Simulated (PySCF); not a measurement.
Gas-phase reaction: GaH2Cl + GaCl ⇌ 2 GaH + 2 Cl

Energies from PySCF, thermal terms from the rigid-rotor harmonic-oscillator model, ideal gas at 1 bar. † marks an energy on the PBE0/def2-TZVP geometry and frequencies; other levels use their own. MP2 freezes the core. 6-31G* has spherical d functions here. Open shells (unrestricted): Cl (multiplicity 2); the rest are closed-shell singlets. Spin-orbit splitting is ignored; it lowers the true energy and changes the entropy of Cl. B3LYP is the form with VWN-RPA correlation. Ga: all electrons, no relativistic terms. GaH2Cl, GaH: computed as isolated molecules; such fragments, hydroxides, amides, oligomers or adducts are transient or little studied in the gas. MP2 isn't extrapolated to the basis-set limit.

| level | ΔH°(298 K), kJ |
|---|---|
| B3LYP/6-31G* | (withheld) |
| HF/6-31G* | (withheld) |
| MP2/def2-SVP† | (withheld) |
| PBE/def2-TZVP† | 821 |
| PBE0/def2-QZVP† | 817 |
| PBE0/def2-SVP† | 819 |
| r2SCAN/def2-TZVP† | (withheld) |
| LDA/def2-TZVP† | 934 |
| ωB97X-V/def2-TZVP† | 822 |

Task: Complete the blanks.

Result: 
- B3LYP/6-31G*, ΔH°(298 K), kJ: 754
- HF/6-31G*, ΔH°(298 K), kJ: 631
- MP2/def2-SVP†, ΔH°(298 K), kJ: 804
- r2SCAN/def2-TZVP†, ΔH°(298 K), kJ: 842
